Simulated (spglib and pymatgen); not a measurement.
## Cs2Mn3S4 in Ibam

Space group Ibam (No. 72); a = 6.0833 Å, b = 11.6128 Å, c = 14.1715 Å, α = 90.00°, β = 90.00°, γ = 90.00°

```csv
atom,site,symmetry,x,y,z
Cs,8j,..m,0.2356,0.1193,0.0000
Mn,4b,222,0.0000,0.5000,0.2500
Mn,8g,.2.,0.0000,0.2246,0.2500
S,16k,1,0.2173,0.3651,0.1548
```

Question: Expand the sites to the full conventional cell.

Answer: 36 atoms, in fractional coordinates:

| atom | x | y | z |
|---|---|---|---|
| Cs | 0.2356 | 0.1193 | 0.0000 |
| Cs | 0.2356 | 0.8807 | 0.5000 |
| Cs | 0.2644 | 0.3807 | 0.5000 |
| Cs | 0.2644 | 0.6193 | 0.0000 |
| Cs | 0.7356 | 0.3807 | 0.0000 |
| Cs | 0.7356 | 0.6193 | 0.5000 |
| Cs | 0.7644 | 0.1193 | 0.5000 |
| Cs | 0.7644 | 0.8807 | 0.0000 |
| Mn | 0.0000 | 0.5000 | 0.2500 |
| Mn | 0.0000 | 0.5000 | 0.7500 |
| Mn | 0.5000 | 0.0000 | 0.2500 |
| Mn | 0.5000 | 0.0000 | 0.7500 |
| Mn | 0.0000 | 0.2246 | 0.2500 |
| Mn | 0.0000 | 0.2246 | 0.7500 |
| Mn | 0.0000 | 0.7754 | 0.2500 |
| Mn | 0.0000 | 0.7754 | 0.7500 |
| Mn | 0.5000 | 0.2754 | 0.2500 |
| Mn | 0.5000 | 0.2754 | 0.7500 |
| Mn | 0.5000 | 0.7246 | 0.2500 |
| Mn | 0.5000 | 0.7246 | 0.7500 |
| S | 0.2173 | 0.3651 | 0.1548 |
| S | 0.2173 | 0.3651 | 0.8452 |
| S | 0.2173 | 0.6349 | 0.3452 |
| S | 0.2173 | 0.6349 | 0.6548 |
| S | 0.2827 | 0.1349 | 0.3452 |
| S | 0.2827 | 0.1349 | 0.6548 |
| S | 0.2827 | 0.8651 | 0.1548 |
| S | 0.2827 | 0.8651 | 0.8452 |
| S | 0.7173 | 0.1349 | 0.1548 |
| S | 0.7173 | 0.1349 | 0.8452 |
| S | 0.7173 | 0.8651 | 0.3452 |
| S | 0.7173 | 0.8651 | 0.6548 |
| S | 0.7827 | 0.3651 | 0.3452 |
| S | 0.7827 | 0.3651 | 0.6548 |
| S | 0.7827 | 0.6349 | 0.1548 |
| S | 0.7827 | 0.6349 | 0.8452 |

Coordinates from mp-2884 of the Materials Project (computed, not measured). By spglib and pymatgen, symprec 0.01 Å.
